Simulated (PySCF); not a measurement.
Gas-phase reaction: 2 GaOH + 3 Cl2 ⇌ 2 GaCl3 + 2 H + 2 O

Method: PySCF energies plus ideal-gas RRHO corrections (1 bar). † marks an energy on the PBE0/def2-TZVP geometry and frequencies; other levels use their own. CCSD(T) freezes the core. 6-31G* has spherical d functions here. Open shells (unrestricted): H (multiplicity 2), O (multiplicity 3, electronic degeneracy 9); the rest are closed-shell singlets. Spin-orbit splitting is ignored; it lowers the true energy and changes the entropy of O. B3LYP is the form with VWN-RPA correlation. Ga: all electrons, no relativistic terms. GaOH: computed as isolated molecules; such fragments, hydroxides, amides, oligomers or adducts are transient or little studied in the gas. CCSD(T) isn't extrapolated to the basis-set limit; its ΔH°(298 K) is 109.2 kJ in def2-SVP and 256.8 kJ in def2-TZVPP. The harmonic model lacks anharmonicity and excited electronic states, which grow with temperature; levels with a mode under 35 cm⁻¹ are left out.

ΔH° and ΔS° at 298 K: B3LYP/6-31G* 314 kJ, 41 J/K; B3LYP/def2-TZVP† 388 kJ, 41 J/K; CCSD(T)/def2-SVP† 109 kJ, 41 J/K; HF/6-31G* -391 kJ, 40 J/K.

With the heat capacities included, give log10 K (1 bar) at 600, 1400, 1600, 1800, 2000 K from B3LYP/6-31G*, B3LYP/def2-TZVP†, CCSD(T)/def2-SVP†, HF/6-31G*.


```csv
T (K),B3LYP/6-31G*,B3LYP/def2-TZVP†,CCSD(T)/def2-SVP†,HF/6-31G*
600,-24.7,-31.2,-6.9,36.6
1400,-7.9,-10.7,-0.3,18.4
1600,-6.2,-8.7,0.4,16.8
1800,-4.9,-7.1,1.0,15.5
2000,-3.8,-5.8,1.5,14.6
```
